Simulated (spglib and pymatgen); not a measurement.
Cs2V5O13: one structure

```
CELL_PARAMETERS angstrom
     -3.89914     3.89914     5.79624
      3.89914    -3.89914     5.79624
      3.89914     3.89914    -5.79624
ATOMIC_POSITIONS crystal
  Cs 0.24815 0.74815 0.50000
  Cs 0.74815 0.24815 0.50000
  V  0.77658 0.22416 0.00000
  V  0.22416 0.22416 0.44758
  V  0.22416 0.77658 0.00000
  V  0.77658 0.77658 0.55242
  V  0.35059 0.35059 0.00000
  O  0.71471 0.98341 0.73130
  O  0.98341 0.25211 0.26870
  O  0.25211 0.98341 0.26870
  O  0.98341 0.71471 0.73130
  O  0.83654 0.83654 0.42208
  O  0.83654 0.41446 0.00000
  O  0.41446 0.41446 0.57792
  O  0.41446 0.83654 0.00000
  O  0.22457 0.56267 0.00000
  O  0.56267 0.56267 0.33810
  O  0.56267 0.22457 0.00000
  O  0.22457 0.22457 0.66190
  O  0.21131 0.21131 0.00000
```

Q: Compute the reciprocal basis b1, b2, b3 (a_i·b_j = 2π δ_ij).

A: rows in 1/Å:
```
0.0000  0.8057  0.5420
0.8057  0.0000  0.5420
0.8057  0.8057  0.0000
```

Zone volume 0.7037 Å⁻³.

Q: How many irreducible k-points remain of a Γ-centred 8×8×8 mesh, with time reversal?

A: 59 of 512.

Structure: Materials Project mp-616573, relaxed with DFT. (spglib and pymatgen; tolerance 0.01 Å.)
